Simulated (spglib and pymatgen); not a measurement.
**NaCaAlF₆: a form to analyse**

The cell below is in an arbitrary setting: basis, origin, orientation and order of atoms are not standard.

```
NaCaAlF6
1.0
    0.03121    -6.27372    -6.27926
    4.48177    -4.58997    -7.93939
    8.07274    -6.24651     0.00733
Al Ca F Na
3 3 18 3
Cartesian
 10.60981 -14.88227 -11.01965
  7.17240 -10.98739  -8.65444
  3.73490  -7.09239  -6.28917
  5.82542  -8.03837  -9.27452
  8.50777 -11.60341  -5.69929
  7.15279  -7.04668  -4.71025
  5.34799  -7.77931  -5.84347
  8.38298 -12.00839  -9.52521
  8.96682  -8.17026  -5.43487
  4.14898  -9.12321 -10.36883
  6.94474  -5.91299  -1.03756
  7.36814  -9.64773  -9.85159
  1.84744  -2.11560  -3.08100
  4.38387  -5.42271  -6.03801
  5.94004  -5.58953  -3.40295
 11.13519 -13.15231 -11.02538
  8.45457 -10.28893  -7.58937
  4.24993  -7.02483  -8.02199
 11.23796 -15.07871 -12.70365
  1.99921  -4.09747  -4.68417
  2.12226  -6.44189  -6.78406
  7.68282 -11.69232 -12.50125
  3.08499  -2.50567  -0.21094
  5.88149  -9.92934  -7.96144
  9.41990 -14.61329 -13.95622
 10.44036 -12.42832  -9.00451
  3.88221  -5.07870  -3.83266
```

Task: Reduce this cell to its standard setting and name the space group.

Result: Trigonal, point group 32, Pearson symbol hP27; the primitive cell holds 27 atoms. Sites, in one of the equivalent choices of origin:

Space group P321 (No. 150); a = b = 8.8764 Å, c = 5.0397 Å, α = β = 90.00°, γ = 120.00°

```json
[
 {"atom": "Na", "site": "3f", "symmetry": ".2.", "x": "0.2879", "y": "0.2879", "z": "0.5000"},
 {"atom": "Ca", "site": "3e", "symmetry": ".2.", "x": "0.0000", "y": "0.3719", "z": "0.0000"},
 {"atom": "Al", "site": "2d", "symmetry": "3..", "x": "0.3333", "y": "0.6667", "z": "0.4987"},
 {"atom": "Al", "site": "1a", "symmetry": "32.", "x": "0.0000", "y": "0.0000", "z": "0.0000"},
 {"atom": "F", "site": "6g", "symmetry": "1", "x": "0.4752", "y": "0.2246", "z": "0.2942"},
 {"atom": "F", "site": "6g", "symmetry": "1", "x": "0.1429", "y": "0.5913", "z": "0.2908"},
 {"atom": "F", "site": "6g", "symmetry": "1", "x": "0.0859", "y": "0.1941", "z": "0.2014"}
]
```

The structure is the DFT-relaxed one (GGA, GGA+U or r2SCAN) of Materials Project entry mp-17944. By spglib and pymatgen, symprec 0.01 Å.
